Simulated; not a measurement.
Computed with frozen-core CCSD(T)/def2-TZVPP // r2SCAN-D4/def2-SVP.

Input for the program:
```yaml
crystal:
  periodic: [false, false, false]
  atoms:
    - { symbol: Cd, position_ang: [0.400681, 0.240227, -0.006537] }
    - { symbol: O, position_ang: [0.448115, 1.133156, -1.757446] }
    - { symbol: C, position_ang: [-0.685646, 1.727843, -2.325992] }
    - { symbol: H, position_ang: [-1.526346, 1.022421, -2.498018] }
    - { symbol: H, position_ang: [-0.405078, 2.133375, -3.31683] }
    - { symbol: H, position_ang: [-1.087988, 2.579441, -1.737203] }
    - { symbol: O, position_ang: [0.567951, -0.832606, 1.632457] }
    - { symbol: C, position_ang: [0.355462, -0.291279, 2.906868] }
    - { symbol: H, position_ang: [1.038814, 0.547068, 3.160236] }
    - { symbol: H, position_ang: [0.537417, -1.08527, 3.656133] }
    - { symbol: H, position_ang: [-0.681689, 0.069964, 3.073148] }
basis:
  gaussian: { orbitals: def2-TZVPP }
correlation:
  method: ccsd_t
```

Output:

```
Functional definition: HF
1634 factors; integrals over basis functions are off by at most 1.1e-3 eV
mean field evaluation 1: about -10766.8472 eV, gradient 5.0e1 eV
mean field evaluation 2: about -10767.3000 eV, gradient 5.1e1 eV
mean field evaluation 4: about -10772.2283 eV, gradient 4.5e0 eV
mean field evaluation 8: about -10772.2989 eV, gradient 2.9e-1 eV
mean field evaluation 16: about -10766.8467 eV, gradient 5.0e1 eV
mean field -10772.29929717 eV, -395.8746974445 hartree, gradient 6.7e-6 eV, S^2 0.000000; 0 other end points of the search recorded, 0 dependent functions left out
4 core orbitals not correlated
reference -10772.29929717 eV, -395.8746974445 hartree; 23, 23 occupied and 237, 237 virtual orbitals, 1634 factors
second order -42.14909361 eV of doubles, -0.00000000 eV of singles
cycle   1  -40.75286404 eV  change     1.4e0 eV  update   1.6e-1
cycle   2  -41.71536779 eV  change   -9.6e-1 eV  update   5.5e-2
cycle   3  -41.99117001 eV  change   -2.8e-1 eV  update   3.3e-2
cycle   4  -41.96195905 eV  change    2.9e-2 eV  update   1.4e-2
cycle   5  -41.94154820 eV  change    2.0e-2 eV  update   6.9e-3
cycle   6  -41.94993933 eV  change   -8.4e-3 eV  update   2.5e-3
cycle   7  -41.95052043 eV  change   -5.8e-4 eV  update   8.2e-4
cycle   8  -41.94945311 eV  change    1.1e-3 eV  update   3.0e-4
cycle   9  -41.94953183 eV  change   -7.9e-5 eV  update   1.4e-4
cycle  10  -41.94976583 eV  change   -2.3e-4 eV  update   5.6e-5
cycle  11  -41.94963437 eV  change    1.3e-4 eV  update   2.6e-5
cycle  12  -41.94966154 eV  change   -2.7e-5 eV  update   1.3e-5
perturbative correction -1.45078055 eV, -0.0533152018 hartree
Total energy: -10815.69973927 eV, -397.4696342734 hartree
```

Cost: roughly 29 core-minutes.
